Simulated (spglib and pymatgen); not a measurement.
Film: Nd2Sb, I4/mmm (No. 139), a = b = 4.5647 Å, c = 17.8525 Å, α = β = γ = 90.00°.

Substrate: Cu, Fm-3m (No. 225), a = b = c = 3.5774 Å, α = β = γ = 90.00°; face (111).

Q: Find a small coincidence cell for low-index faces of Nd2Sb on Cu (111), and its misfit.

A: This is not unique; one that fits is lattice matching after Zur and McGill, cells up to 250 Å², about 3 % in length and 1 % in angle, strain as put on the film; geometry alone, chemistry at the interface ignored.

```json
[
 {"film face": "(001)", "film meshes": "8", "substrate meshes": "30", "area (Å²)": "166.3", "side 1 (Å)": "12.65", "side 2 (Å)": "13.14", "angle (°)": "90.0", "strain 1 (%)": "-2.0", "strain 2 (%)": "+1.8"},
 {"film face": "(100)", "film meshes": "3", "substrate meshes": "45", "area (Å²)": "249.4", "side 1 (Å)": "14.08", "side 2 (Å)": "17.71", "angle (°)": "89.3", "strain 1 (%)": "+2.9", "strain 2 (%)": "-0.8"},
 {"film face": "(110)", "film meshes": "4", "substrate meshes": "40", "area (Å²)": "221.7", "side 1 (Å)": "12.65", "side 2 (Å)": "17.53", "angle (°)": "90.0", "strain 1 (%)": "-2.0", "strain 2 (%)": "-1.8"},
 {"film face": "(101)", "film meshes": "none", "substrate meshes": "–", "area (Å²)": "–", "side 1 (Å)": "–", "side 2 (Å)": "–", "angle (°)": "–", "strain 1 (%)": "–", "strain 2 (%)": "–"}
]
```

Cu: The structure is the DFT-relaxed one (GGA, GGA+U or r2SCAN) of Materials Project entry mp-30.

Coordinates from mp-12049 of the Materials Project (computed, not measured). Analysis: spglib and pymatgen, 0.01 Å.
